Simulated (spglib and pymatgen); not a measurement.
## Ta$_{2}$SnO$_{6}$: one structure

This cell was written in a non-standard basis with a shifted origin.

```xyz
18
Lattice="8.8569 -2.4616 -5.6202 0.1406 0.0000 -5.6202 -0.1406 4.9232 5.6202" Properties=species:S:1:pos:R:3 pbc="T T T"
O      7.2917    -0.2131    -4.9822
O      2.0535     4.0061     0.9302
O      8.5526     2.0427    -5.9106
O      4.6967    -0.2210    -3.2669
O      3.4412     2.0107    -2.2794
O      4.7669    -1.0313    -6.0770
O      1.0105     2.1338    -0.7204
O      1.0807     1.5371    -3.5305
O      3.3709     1.6602     0.5307
O      2.1238    -0.3352    -1.8798
O      7.3620    -1.0392    -7.7922
O      8.4824     1.6282    -3.1005
Sn     5.8376     3.1632     1.4377
Sn     5.9079     0.5077    -1.3723
Ta     0.1777     0.6327    -1.7849
Ta     0.1074     3.0382     1.0252
Ta     3.0043     0.5766    -3.6311
Ta     2.9341     3.0943    -0.8210
```

Question: Find the space group, the conventional cell and the occupied Wyckoff positions.

Answer: Monoclinic, point group m, Pearson symbol mS36; the primitive cell holds 18 atoms. Sites, in one of the equivalent choices of origin:

Space group Cc (No. 9); a = 17.433 Å, b = 4.923 Å, c = 5.622 Å, α = 90.00°, β = 91.43°, γ = 90.00°

| atom | site | symmetry | x | y | z |
|---|---|---|---|---|---|
| Ta | 4a | 1 | 0.1696 | 0.2443 | 0.6633 |
| Ta | 4a | 1 | 0.3291 | 0.2557 | 0.3348 |
| Sn | 4a | 1 | 0.4989 | 0.7303 | 0.2367 |
| O | 4a | 1 | 0.3561 | 0.0356 | 0.0753 |
| O | 4a | 1 | 0.1441 | 0.5421 | 0.4292 |
| O | 4a | 1 | 0.2189 | 0.0606 | 0.3527 |
| O | 4a | 1 | 0.0731 | 0.0839 | 0.5944 |
| O | 4a | 1 | 0.4267 | 0.4177 | 0.3996 |
| O | 4a | 1 | 0.2811 | 0.5591 | 0.1464 |

The structure is the DFT-relaxed one (GGA, GGA+U or r2SCAN) of Materials Project entry mp-556489. Analysis: spglib and pymatgen, 0.01 Å.
